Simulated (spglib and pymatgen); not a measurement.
```cif
data_Br10NiTb6
_chemical_formula_sum 'Tb6 Ni1 Br10'
_space_group_name_H-M_alt 'P-1'
_space_group_IT_number 2
_space_group_name_Hall '-P 1'
_cell_length_a 7.28554
_cell_length_b 9.09116
_cell_length_c 9.11453
_cell_angle_alpha 108.409
_cell_angle_beta 97.131
_cell_angle_gamma 105.778
loop_
_atom_site_label
_atom_site_type_symbol
_atom_site_symmetry_multiplicity
_atom_site_Wyckoff_symbol
_atom_site_fract_x
_atom_site_fract_y
_atom_site_fract_z
_atom_site_occupancy
Tb1 Tb 2 i 0.12240 0.04360 0.75480 1
Tb2 Tb 2 i 0.97300 0.29700 0.09390 1
Tb3 Tb 2 i 0.35830 0.13480 0.17770 1
Ni1 Ni 1 a 0.00000 0.00000 0.00000 1
Br1 Br 2 i 0.45080 0.81850 0.08670 1
Br2 Br 2 i 0.36150 0.46100 0.27450 1
Br3 Br 2 i 0.25890 0.08700 0.46240 1
Br4 Br 2 i 0.78930 0.26210 0.35300 1
Br5 Br 2 i 0.08660 0.37000 0.82280 1
```

Task: List the strongest reflections for neutron radiation (λ = 1.5401 Å).

Result: Simulated powder pattern, neutron, λ = 1.5401 Å (kinematic, ideal powder, no thermal factors, coherent scattering alone; the 30 strongest lines at most, above 1 %, up to 2θ = 90°):

```
2θ (°)  I/Imax (%)                hkl
------  ----------  -----------------
10.50           32              (001)
10.85           30              (010)
30.42          100              (201)
30.87           99           (1 1 -3)
31.15           99           (1 -3 0)
43.16           47           (3 -3 1)
43.46           47           (3 1 -2)
44.31           50           (1 -1 4)
44.35           50           (0 -4 3)
44.50           48           (-2 2 3)
45.02           51              (131)
53.70           31  (-4 2 2)+(0 -5 3)
54.30           32           (2 -4 4)
55.16           33           (2 4 -2)
56.00           34              (024)
63.29           22              (402)
64.32           24  (2 2 -6)+(-1 2 5)
64.96           25           (2 -6 0)
70.86           18     (5 -3 2)+(403)
72.05           20  (4 -6 1)+(-2 3 5)
72.69           19           (3 -1 5)
73.08           20           (1 5 -6)
73.30           18           (-3 1 6)
73.41           20  (0 -2 7)+(-1 5 3)
73.53           20           (1 -7 3)
73.58           20              (332)
73.75           19           (-3 5 3)
74.75           22              (061)
82.62           18           (1 7 -2)
83.43           18           (-1 5 4)
```

Structure: Materials Project mp-1189005, relaxed with DFT. (spglib and pymatgen; tolerance 0.01 Å.)
